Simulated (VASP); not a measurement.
# NiI2: the band gap, functional by functional

How does the band gap of NiI2 depend on the functional? The starting structure is a cell with measured lattice constants from the literature and the atomic positions of a computed structure of the Materials Project. Cell and atoms stay as given. Meshes and data sets differ where the inputs say so.

Main program and level: VASP 6.6.1; Kohn-Sham DFT with plane waves and PAW; LDA, PBE, r2SCAN, TB-mBJ, LDA+U (Ni d 6.2 eV), r2SCAN+U (Ni d 3.1 eV) and HSE06.

**1. The starting structure**

It takes space group R-3m (No. 166, trigonal). Conventional cell: a = 3.928 Å, b = 3.928 Å, c = 19.808 Å, α = 90.00°, β = 90.00°, γ = 120.00°. Nearest to I lie 3 Ni at 2.69 Å. Nearest to Ni lie 6 I at 2.69 Å. Farther neighbours and most contacts between anions are not listed.

**2. Bands with LDA**

LDA, the lowest rung, knows the local density alone.

Input file INCAR:

```
SYSTEM = NiI2
PREC = Accurate
ENCUT = 350
EDIFF = 1E-06
NELM = 100
ISMEAR = 0
SIGMA = 0.03
LREAL = .FALSE.
ALGO = Normal
GGA = CA
NBANDS = 43
ISPIN = 2
MAGMOM = 0 0 0 0 1 -1
LMAXMIX = 4
LORBIT = 11
LWAVE = .FALSE.
LCHARG = .FALSE.
KPAR = 8
LASPH = .TRUE.
```

Input file POSCAR:

```
NiI2
1.0
    1.9640000463      1.1339159554      6.6028330000
   -1.9640000463      1.1339159554      6.6028330000
    0.0000000000     -4.5356638218     13.2056660000
I Ni
4 2
Direct
    0.7395384500      0.7395384500      0.3697692250
    0.7395384500      0.7395384500      0.8697692250
    0.2604615500      0.2604615500      0.1302307750
    0.2604615500      0.2604615500      0.6302307750
    0.0000000000      0.0000000000      0.0000000000
    0.0000000000      0.0000000000      0.5000000000
```

Input file KPOINTS:

```
Automatic mesh
0
Gamma
6 6 4
0 0 0
```

Input file KPOINTS_OPT:

```
Line mode
8
Line-mode
Reciprocal
  0.00000000   0.00000000   0.00000000 GAMMA
  0.50000000   0.50000000   0.00000000 Y

  0.50000000   0.50000000   0.00000000 Y
 -0.25562949  -0.25562949  -1.79543934 F

 -0.25562949  -0.25562949  -1.79543934 F
  0.50000000   0.50000000   0.50000000 L

  0.50000000   0.50000000   0.50000000 L
  0.73525411   0.26474589   0.50000000 I

  0.26474589  -0.26474589   0.50000000 I1
  0.00000000   0.00000000   0.50000000 Z

  0.00000000   0.00000000   0.50000000 Z
  1.25562949   1.25562949   2.79543934 F1

  0.50000000   0.50000000   0.00000000 Y
  0.65683607   0.34316393   0.00000000 X1

  0.34316393  -0.34316393   0.00000000 X
  0.00000000   0.00000000   0.00000000 GAMMA

  0.00000000   0.00000000   0.00000000 GAMMA
  0.50000000   0.00000000   0.00000000 N

  0.50000000   0.00000000   0.50000000 M
  0.00000000   0.00000000   0.00000000 GAMMA
```

The projector-augmented-wave data sets are I and Ni (LDA family, release 64).

On the command line:

```sh
mpirun -np 8 vasp_std
```

Log:

```text
[banner, memory and clock lines left out]
running    8 mpi-ranks, on    1 nodes
 distrk:  each k-point on    1 cores,    8 groups
 distr:  one band on    1 cores,    1 groups

 POSCAR found type information on POSCAR I Ni
 POSCAR found :  2 types and       6 ions
|                                                                             |
|           W    W    AA    RRRRR   N    N  II  N    N   GGGG   !!!           |
|           W    W   A  A   R    R  NN   N  II  NN   N  G    G  !!!           |
|           W    W  A    A  R    R  N N  N  II  N N  N  G       !!!           |
|           W WW W  AAAAAA  RRRRR   N  N N  II  N  N N  G  GGG   !            |
|           WW  WW  A    A  R   R   N   NN  II  N   NN  G    G                |
|           W    W  A    A  R    R  N    N  II  N    N   GGGG   !!!           |
|                                                                             |
|     For optimal performance we recommend to set                             |
|       NCORE = 2 up to number-of-cores-per-socket                            |
|     NCORE specifies how many cores store one orbital (NPAR=cpu/NCORE).      |
|     This setting can greatly improve the performance of VASP for DFT.       |
|     The default, NCORE=1 might be grossly inefficient on modern             |
|     multi-core architectures or massively parallel machines. Do your        |
|     Unfortunately you need to use the default for GW and RPA                |
|     calculations (for HF NCORE is supported but not extensively tested      |
|     yet).                                                                   |
|                                                                             |

 LDA part: xc-table for (Slater(with rela. corr.)+CA(PZ))
 , standard interpolation
 POSCAR, INCAR and KPOINTS ok, starting setup
 FFT: planning ... GRIDC
 FFT: planning ... GRID_SOFT
 FFT: planning ... GRID
 WAVECAR not read
 entering main loop
       N       E                     dE             d eps       ncg     rms          rms(c)
DAV:   1     0.281670922512E+03    0.28167E+03   -0.14209E+04  8084   0.741E+02
DAV:   2     0.605258983577E+01   -0.27562E+03   -0.25268E+03  8852   0.199E+02
DAV:   3    -0.217922835370E+02   -0.27845E+02   -0.26997E+02  9961   0.733E+01
DAV:   4    -0.227313185289E+02   -0.93903E+00   -0.93680E+00 10317   0.144E+01
DAV:   5    -0.227548005215E+02   -0.23482E-01   -0.23479E-01 10641   0.240E+00    0.166E+01
DAV:   6    -0.253233578991E+02   -0.25686E+01   -0.18116E+01  9683   0.645E+01    0.259E+01
DAV:   7    -0.214437310063E+02    0.38796E+01   -0.74567E+00 10043   0.550E+01    0.609E+00
DAV:   8    -0.215850605199E+02   -0.14133E+00   -0.12065E+00 11431   0.906E+00    0.403E+00
DAV:   9    -0.214806350212E+02    0.10443E+00   -0.18728E-01 10867   0.764E+00    0.106E+00
DAV:  10    -0.214783650779E+02    0.22699E-02   -0.25939E-02 12501   0.125E+00    0.603E-01
DAV:  11    -0.214789494828E+02   -0.58440E-03   -0.43940E-03  9676   0.592E-01    0.248E-01
DAV:  12    -0.214788867926E+02    0.62690E-04   -0.35301E-04 12255   0.159E-01    0.646E-02
DAV:  13    -0.214789014712E+02   -0.14679E-04   -0.49911E-05 11879   0.498E-02    0.354E-02
DAV:  14    -0.214789035316E+02   -0.20605E-05   -0.49031E-06 10515   0.450E-02    0.125E-02
DAV:  15    -0.214789041954E+02   -0.66372E-06   -0.25358E-06  8456   0.138E-02
   1 F= -.21478904E+02 E0= -.21477663E+02  d E =-.248336E-02  mag=     0.0000
 Start KPOINTS_OPT (optional k-point list driver)
k-point batch [1-47\80]
       N       E                     dE             ncg
DAV:   1     0.154937621912E+05   -0.84113E+04     8084
DAV:   2     0.255717071680E+04   -0.12937E+05     8780
DAV:   3     0.120985245152E+04   -0.13473E+04     9878
DAV:   4     0.116450549322E+04   -0.45347E+02    10279
DAV:   5     0.116338713591E+04   -0.11184E+01    10929
DAV:   6     0.116336165084E+04   -0.25485E-01    10448
DAV:   7     0.116336016142E+04   -0.14894E-02    11814
DAV:   8     0.116336015719E+04   -0.42261E-05     7763
DAV:   9     0.116336015688E+04   -0.31465E-06     6751
k-point batch [48-80\80]
       N       E                     dE             ncg
DAV:   1     0.191189322313E+05   -0.10446E+05     5676
DAV:   2     0.101431536046E+05   -0.89758E+04     6276
DAV:   3     0.922471851676E+04   -0.91844E+03     6958
DAV:   4     0.919435881710E+04   -0.30360E+02     7101
DAV:   5     0.919353382197E+04   -0.82500E+00     7718
DAV:   6     0.919351646454E+04   -0.17357E-01     7225
DAV:   7     0.919351558097E+04   -0.88357E-03     8210
DAV:   8     0.919351557723E+04   -0.37374E-05     5098
DAV:   9     0.919351557690E+04   -0.32918E-06     4648
```

Elapsed: 2.9 min, on 8 MPI ranks of Intel Xeon 6975P-C (Granite Rapids), shared host; peak memory 5.9 GiB.

Lines that name or quote the potential files are left out of all logs, and their timing lines are given in words.

OUTCAR, selected parts (step 2):

```text
ion  position               nearest neighbor table
   1  0.740  0.740  0.370-   6 2.69   6 2.69   5 2.69
   2  0.740  0.740  0.870-   5 2.69   5 2.69   6 2.69
   3  0.260  0.260  0.130-   5 2.69   5 2.69   6 2.69
   4  0.260  0.260  0.630-   6 2.69   6 2.69   5 2.69
   5  0.000  0.000  0.000-   2 2.69   2 2.69   3 2.69   3 2.69   1 2.69   4 2.69
   6  0.000  0.000  0.500-   1 2.69   1 2.69   4 2.69   4 2.69   2 2.69   3 2.69

  LATTYP: Found a base centered monoclinic cell.
 ALAT       =    13.3989804119
 B/A-ratio  =     0.2931566412
 C/A-ratio  =     0.5077621971
 COS(beta)  =    -0.1692540657

 Subroutine GETGRP returns: Found  4 space group operations
 (whereof  4 operations were pure point group operations)

The static configuration has the point symmetry C_2h.

 Found     47 irreducible k-points:

   k-points           NKPTS =     47   k-points in BZ     NKDIM =     47   number of bands    NBANDS=     43

   dimension x,y,z NGX =    48 NGY =   48 NGZ =   90
   dimension x,y,z NGXF=    96 NGYF=   96 NGZF=  180

   ENCUT  =  350.0 eV  25.72 Ry    5.07 a.u.  10.65 10.65 21.30*2*pi/ulx,y,z

   NELECT =      48.0000    total number of electrons

 k-points in reciprocal lattice and weights: Automatic mesh
   0.00000000  0.00000000  0.00000000       0.007
   0.16666667 -0.00000000 -0.00000000       0.028
   0.33333333  0.00000000  0.00000000       0.028
   0.50000000 -0.00000000  0.00000000       0.014
   0.16666667  0.16666667  0.00000000       0.014
   0.33333333  0.16666667  0.00000000       0.028
   0.50000000  0.16666667 -0.00000000       0.028
  -0.33333333  0.16666667 -0.00000000       0.028
  -0.16666667  0.16666667  0.00000000       0.014
[...]
-0.33333333  0.33333333  0.50000000       0.014
   0.50000000  0.50000000  0.50000000       0.007

 average (electrostatic) potential at core
       1 -92.0359       2 -92.0359       3 -92.0359       4 -92.0359       5 -86.4439
       6 -86.4439

 E-fermi :   4.7957

 spin component 1
 k-point     1 :       0.0000    0.0000    0.0000
  band No.  band energies     occupation
    ...
     20       3.7669      1.00000
     21       3.7701      1.00000
     22       3.9013      1.00000
     23       4.4131      1.00000
     24       4.7271      0.99939
     25       5.3196      0.00000
     26       5.3656      0.00000
     27       7.9072      0.00000
     28       8.2241      0.00000
     29       8.7415      0.00000
    ...

 k-point     2 :       0.1667   -0.0000   -0.0000
  band No.  band energies     occupation
    ...
     20       3.6177      1.00000
     21       3.7960      1.00000
     22       3.8059      1.00000
     23       4.1788      1.00000
     24       4.4563      1.00000
     25       4.8297      0.05473
     26       5.2371      0.00000
     27       8.7334      0.00000
     28       9.0784      0.00000
     29       9.5115      0.00000
    ...

 k-point     3 :       0.3333    0.0000    0.0000
  band No.  band energies     occupation
    ...
     20       3.3130      1.00000
     21       3.6142      1.00000
     22       3.6666      1.00000
     23       4.2456      1.00000
     24       4.5699      1.00000
     25       4.8897      0.00000
     26       5.2575      0.00000
     27       8.1001      0.00000
     28       8.2186      0.00000
     29       9.9426      0.00000
    ...

 k-point     4 :       0.5000   -0.0000    0.0000
  band No.  band energies     occupation
    ...
     20       3.2509      1.00000
     21       3.3973      1.00000
     22       3.5270      1.00000
     23       4.4158      1.00000
     24       4.6808      1.00000
     25       5.2505      0.00000
     26       5.3446      0.00000
     27       7.1270      0.00000
     28       7.9184      0.00000
     29       9.1983      0.00000
    ...

 k-point     5 :       0.1667    0.1667    0.0000
  band No.  band energies     occupation
    ...
     20       3.6000      1.00000
     21       3.7741      1.00000
     22       3.8223      1.00000
     23       4.0994      1.00000
     24       4.6681      1.00000
     25       4.8898      0.00000
     26       5.3276      0.00000
     27       8.1747      0.00000
     28       9.0166      0.00000
     29       9.4440      0.00000
    ...

 k-point     6 :       0.3333    0.1667    0.0000
  band No.  band energies     occupation
    ...
     20       3.6053      1.00000
     21       3.6823      1.00000
     22       3.7851      1.00000
     23       4.1878      1.00000
     24       4.3018      1.00000
     25       4.9227      0.00000
     26       5.0658      0.00000
     27       8.9858      0.00000
     28       9.1086      0.00000
     29       9.9521      0.00000
    ...

  Total       -3.9352017     -3.8208052     -2.1101155      0.0000000     -0.1314504      0.0000000
  in kB      -35.7308756    -34.6921776    -19.1594437      0.0000000     -1.1935446      0.0000000
  external PRESSURE =     -29.8608323 kB  Pullay stress =       0.0000000 kB

  energy-cutoff  :      350.00
  volume of cell :      176.45
      direct lattice vectors                 reciprocal lattice vectors
     1.964000046  1.133915955  6.602833000     0.254582479  0.146983263  0.050483381
    -1.964000046  1.133915955  6.602833000    -0.254582479  0.146983263  0.050483381
     0.000000000 -4.535663822 13.205666000     0.000000000 -0.146983263  0.025241690

 POSITION                                       TOTAL-FORCE (eV/Angst)
 -----------------------------------------------------------------------------------
      0.00000     -0.00000     14.64915        -0.000000     -0.015427     -0.008040
      0.00000     -2.26783     21.25198        -0.000000     -0.015427     -0.008040
      0.00000     -0.00000      5.15935        -0.000000      0.015427      0.008040
      0.00000     -2.26783     11.76219        -0.000000      0.015427      0.008040
      0.00000      0.00000      0.00000         0.000000     -0.000000      0.000000
      0.00000     -2.26783      6.60283         0.000000     -0.000000      0.000000
 -----------------------------------------------------------------------------------
    total drift:                               -0.000000     -0.000000     -0.000000

  FREE ENERGIE OF THE ION-ELECTRON SYSTEM (eV)
  ---------------------------------------------------
  free  energy   TOTEN  =       -21.4789041954 eV

  energy  without entropy=      -21.4764208346  energy(sigma->0) =      -21.47766251

 total charge
# of ion       s       p       d       tot
------------------------------------------
    1        1.522   2.714   0.037   4.274
    2        1.522   2.714   0.037   4.274
    3        1.522   2.714   0.037   4.274
    4        1.522   2.714   0.037   4.274
    5        0.356   0.357   8.335   9.048
    6        0.356   0.357   8.335   9.048
--------------------------------------------------
tot          6.801  11.572  16.818  35.191

 magnetization (x)
# of ion       s       p       d       tot
------------------------------------------
    1       -0.004  -0.070  -0.001  -0.074
    2        0.004   0.070   0.001   0.074
    3        0.004   0.070   0.001   0.074
    4       -0.004  -0.070  -0.001  -0.074
    5        0.003   0.002   1.027   1.032
    6       -0.003  -0.002  -1.027  -1.032
--------------------------------------------------
tot          0.000   0.000  -0.000  -0.000

[... 1 further part left out ...]
```

The run shows no gap at this level; if that holds and bands cross the Fermi level widely, this k-mesh is coarse for it. Spin-orbit coupling is off here; with elements this heavy it can split and shift levels by tenths of an eV. The path was typed for another setting of this lattice: F, F1, X, X1 and Y lie outside the first zone, so these labels don't mark the standard points and true extrema may be missed. At this level the cell is under a tension of 3.0 GPa, so at these settings it is away from equilibrium. Oxides and halides of Ni are often magnetic insulators, and a metal at this level, without U or exact exchange, may be an artefact.

LDA gives no gap.

**3. Bands with PBE**

PBE, the usual starting point, adds the gradient of the density.

Changes to INCAR since step 2:

```diff
@@ -9,3 +9,3 @@
 ALGO = Normal
-GGA = CA
+GGA = PE
 NBANDS = 43
```

POSCAR is that of step 2.

KPOINTS is that of step 2.

KPOINTS_OPT is that of step 2.

PAW data sets: I and Ni (PBE family, release 64).

On the command line:

```sh
mpirun -np 8 vasp_std
```

Log:

```text
[banner, memory and clock lines left out]
running    8 mpi-ranks, on    1 nodes
[...]
[... a notice as in an earlier step ...]

 LDA part: xc-table for (Slater+PW92), standard interpolation
 POSCAR, INCAR and KPOINTS ok, starting setup
[...]
entering main loop
       N       E                     dE             d eps       ncg     rms          rms(c)
DAV:   1     0.284399640566E+03    0.28440E+03   -0.14256E+04  8084   0.741E+02
DAV:   2     0.970084568532E+01   -0.27470E+03   -0.25214E+03  8884   0.199E+02
DAV:   3    -0.176901626236E+02   -0.27391E+02   -0.26564E+02  9934   0.726E+01
DAV:   4    -0.185721300240E+02   -0.88197E+00   -0.88014E+00 10282   0.139E+01
[...]
DAV:  15    -0.176565298254E+02   -0.40070E-05   -0.59019E-06  9902   0.169E-02    0.728E-03
DAV:  16    -0.176565310559E+02   -0.12305E-05   -0.14776E-06  7772   0.629E-03    0.274E-03
DAV:  17    -0.176565313744E+02   -0.31849E-06   -0.27204E-07  6420   0.256E-03
   1 F= -.17656531E+02 E0= -.17656531E+02  d E =-.107115E-08  mag=    -0.0000
 Start KPOINTS_OPT (optional k-point list driver)
k-point batch [1-47\80]
       N       E                     dE             ncg
DAV:   1     0.157073610580E+05   -0.81977E+04     8084
DAV:   2     0.283019115464E+04   -0.12877E+05     8796
DAV:   3     0.150265549000E+04   -0.13275E+04     9872
DAV:   4     0.146044673581E+04   -0.42209E+02    10285
DAV:   5     0.145940469616E+04   -0.10420E+01    10984
DAV:   6     0.145938295776E+04   -0.21738E-01    10462
DAV:   7     0.145938182457E+04   -0.11332E-02    11862
DAV:   8     0.145938182130E+04   -0.32692E-05     7726
DAV:   9     0.145938182103E+04   -0.27676E-06     6612
k-point batch [48-80\80]
       N       E                     dE             ncg
DAV:   1     0.192654102024E+05   -0.10300E+05     5676
DAV:   2     0.103329811248E+05   -0.89324E+04     6297
DAV:   3     0.942957688877E+04   -0.90340E+03     6933
DAV:   4     0.940128526766E+04   -0.28292E+02     7093
DAV:   5     0.940050907110E+04   -0.77620E+00     7683
DAV:   6     0.940049353714E+04   -0.15534E-01     7246
DAV:   7     0.940049282583E+04   -0.71131E-03     8224
DAV:   8     0.940049282363E+04   -0.21948E-05     5240
DAV:   9     0.940049282343E+04   -0.20153E-06     4563
```

Wall time 3.3 min (8 MPI ranks); peak memory 6.5 GiB; 26 min of CPU time.

From OUTCAR (step 3):

```text
  Total        2.3652421      2.1569467      3.4479910      0.0000000     -0.0289563      0.0000000
  in kB       21.4759440     19.5846617     31.3070961      0.0000000     -0.2629181      0.0000000
  external PRESSURE =      24.1225673 kB  Pullay stress =       0.0000000 kB

 POSITION                                       TOTAL-FORCE (eV/Angst)
 -----------------------------------------------------------------------------------
      0.00000     -0.00000     14.64915         0.000000      0.000417      0.540801
      0.00000     -2.26783     21.25198         0.000000      0.000417      0.540801
      0.00000     -0.00000      5.15935         0.000000     -0.000417     -0.540801
      0.00000     -2.26783     11.76219         0.000000     -0.000417     -0.540801
      0.00000      0.00000      0.00000         0.000000      0.000000      0.000000
      0.00000     -2.26783      6.60283         0.000000      0.000000      0.000000
 -----------------------------------------------------------------------------------
    total drift:                               -0.000000     -0.000000     -0.000000

  FREE ENERGIE OF THE ION-ELECTRON SYSTEM (eV)
  ---------------------------------------------------
  free  energy   TOTEN  =       -17.6565313744 eV

  energy  without entropy=      -17.6565313733  energy(sigma->0) =      -17.65653137

 magnetization (x)
# of ion       s       p       d       tot
------------------------------------------
    1       -0.005  -0.078  -0.001  -0.084
    2        0.005   0.078   0.001   0.084
    3        0.005   0.078   0.001   0.084
    4       -0.005  -0.078  -0.001  -0.084
    5        0.002  -0.000   1.175   1.177
    6       -0.002   0.000  -1.175  -1.177
--------------------------------------------------
tot          0.000   0.000   0.000   0.000

[... 2 parts as in an earlier step ...]

[... 1 further part left out ...]
[key lines of the parts left out:]
E-fermi :   5.0050
```

PBE gives a least gap of 0.213 eV, and a least direct gap of 0.347 eV.

(Part 1 of 3 ends here.)

[Lines on the potential files, build, host, timing and source positions are cut from VASP's logs without a mark.]

[Logs are printed without paths, hosts, clocks, repeated set-up lines and the standing remarks that a program may print on its own settings, such as how far it seeks lower states.]

[Hosts, paths, dates, database ids (printed as entryN), source tags and the programs' standing remarks are cut or masked in the printed files.]
